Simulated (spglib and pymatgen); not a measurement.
```
CELL_PARAMETERS angstrom
      9.80181     0.00000     0.00000
      0.00000     3.28362     0.00000
      0.00000     0.00000    10.82413
ATOMIC_POSITIONS crystal
  Zr 0.73089 0.25000 0.64733
  Zr 0.26911 0.75000 0.35267
  Zr 0.76911 0.75000 0.14733
  Zr 0.23089 0.25000 0.85267
  Zr 0.60671 0.25000 0.90637
  Zr 0.39329 0.75000 0.09363
  Zr 0.89329 0.75000 0.40637
  Zr 0.10671 0.25000 0.59363
  Zr 0.56902 0.25000 0.37530
  Zr 0.43098 0.75000 0.62470
  Zr 0.93098 0.75000 0.87530
  Zr 0.06902 0.25000 0.12470
  N  0.39697 0.25000 0.97218
  N  0.60303 0.75000 0.02782
  N  0.10303 0.75000 0.47218
  N  0.89697 0.25000 0.52782
  N  0.00546 0.25000 0.77436
  N  0.99454 0.75000 0.22564
  N  0.49454 0.75000 0.27436
  N  0.50546 0.25000 0.72564
  N  0.85708 0.25000 0.01858
  N  0.14292 0.75000 0.98142
  N  0.64292 0.75000 0.51858
  N  0.35708 0.25000 0.48142
  N  0.73714 0.75000 0.78523
  N  0.26286 0.25000 0.21477
  N  0.76286 0.25000 0.28523
  N  0.23714 0.75000 0.71477
```

Q: Convert this structure to an XYZ file.

A: 
```xyz
28
Lattice="9.8018 0.0000 0.0000 0.0000 3.2836 0.0000 0.0000 0.0000 10.8241" Properties=species:S:1:pos:R:3 pbc="T T T"
Zr     7.1640     0.8209     7.0068
Zr     2.6378     2.4627     3.8173
Zr     7.5387     2.4627     1.5947
Zr     2.2631     0.8209     9.2294
Zr     5.9469     0.8209     9.8107
Zr     3.8550     2.4627     1.0135
Zr     8.7559     2.4627     4.3986
Zr     1.0460     0.8209     6.4255
Zr     5.5774     0.8209     4.0623
Zr     4.2244     2.4627     6.7618
Zr     9.1253     2.4627     9.4744
Zr     0.6765     0.8209     1.3498
N      3.8910     0.8209    10.5230
N      5.9108     2.4627     0.3011
N      1.0099     2.4627     5.1109
N      8.7919     0.8209     5.7132
N      0.0535     0.8209     8.3818
N      9.7483     2.4627     2.4424
N      4.8474     2.4627     2.9697
N      4.9544     0.8209     7.8544
N      8.4009     0.8209     0.2011
N      1.4009     2.4627    10.6230
N      6.3018     2.4627     5.6132
N      3.5000     0.8209     5.2110
N      7.2253     2.4627     8.4994
N      2.5765     0.8209     2.3247
N      7.4774     0.8209     3.0874
N      2.3244     2.4627     7.7368
```

Structure: Materials Project mp-277, relaxed with DFT. Analysis: spglib and pymatgen, 0.01 Å.
